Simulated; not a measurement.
NaCl (rock salt), cut as (110) film, 6 layers, bare, biaxial strain -3.0 %. Cell contents Na6Cl6; atoms relaxed. k-points: Γ-centred 5×7×1 mesh; occupations: Fermi-Dirac, 0.020 eV; spin polarisation not allowed. No spin-orbit coupling.

 The relaxation kept the symmetry of its start, so a lower minimum of less symmetry isn't excluded. The in-plane lattice is held at the strain named. The smallest surface cell admits no reconstruction.

What electronic structure (gap or metallic character, levels against vacuum) and energy does PBE give?


* **electronic character**: not metallic
* **Kohn-Sham band gap**: 4.31 eV
* **character of the gap on the mesh and a band path of the cell's zone**: direct
* **k-point of the valence-band top (reciprocal lattice units)**: (0.000, 0.000, 0.000)
* **k-point of the conduction-band bottom (reciprocal lattice units)**: (0.000, 0.000, 0.000)
* **depth of the highest filled level under the vacuum level**: 6.25 eV
* **depth of the lowest empty level under the vacuum level**: 1.94 eV
* **weight of the highest filled level on the outer atoms**: 0.94
* **weight of the lowest empty level on the outer atoms**: 0.67
* **electron mass at the zone centre**: 0.49 mₑ along the first reciprocal vector, 0.55 mₑ along the second reciprocal vector
* **hole mass of the top band at the zone centre**: 0.77 mₑ along the second reciprocal vector; not resolved along the other
* **excess energy per atom over the reference cells NaCl**: 0.078 eV/atom
* **excess energy per area of one face**: 0.35 J/m²
* **change of bonding against the cut**: none
* **number of neighbours within 3.318 Å**: 4 for 4 atoms, 6 for 8 atoms
* **mean Cl-Na distance (least to greatest)**: 2.797 Å (2.721 to 2.894)
